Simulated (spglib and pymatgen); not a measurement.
Space group P-62m (No. 189); a = 9.285 Å, b = 9.285 Å, c = 4.107 Å, α = 90.00°, β = 90.00°, γ = 120.00°

| atom | site | symmetry | x | y | z |
|---|---|---|---|---|---|
| Ba | 2c | -6.. | 0.3333 | 0.6667 | 0.0000 |
| Eu | 3g | m2m | 0.2538 | 0.2538 | 0.5000 |
| Si | 1a | -62m | 0.0000 | 0.0000 | 0.0000 |
| Si | 3f | m2m | 0.0000 | 0.2569 | 0.0000 |
| Si | 3g | m2m | 0.6017 | 0.6017 | 0.5000 |

Question: Describe the stacking of atomic layers parallel to (100) and the surface mesh of an ideal cut.

Answer: Surface mesh 4.107 Å × 9.285 Å, angle 90.0°, area 38.13 Å². The stacking repeats (up to a lateral shift) every 8.041 Å. Layers (atoms within 0.1 Å grouped), per mesh:

| layer | height (Å) | atoms | gap to next (Å) |
|---|---|---|---|
| 1 | 0.00 | Si3 Eu | 2.05 |
| 2 | 2.05 | Eu Si | 0.63 |
| 3 | 2.68 | Ba | 0.52 |
| 4 | 3.20 | Si | 1.63 |
| 5 | 4.84 | Si | 0.52 |
| 6 | 5.36 | Ba | 0.63 |
| 7 | 5.99 | Si Eu | 2.05 |

Coordinates from mp-1102914 of the Materials Project (computed, not measured). By spglib and pymatgen, symprec 0.01 Å.
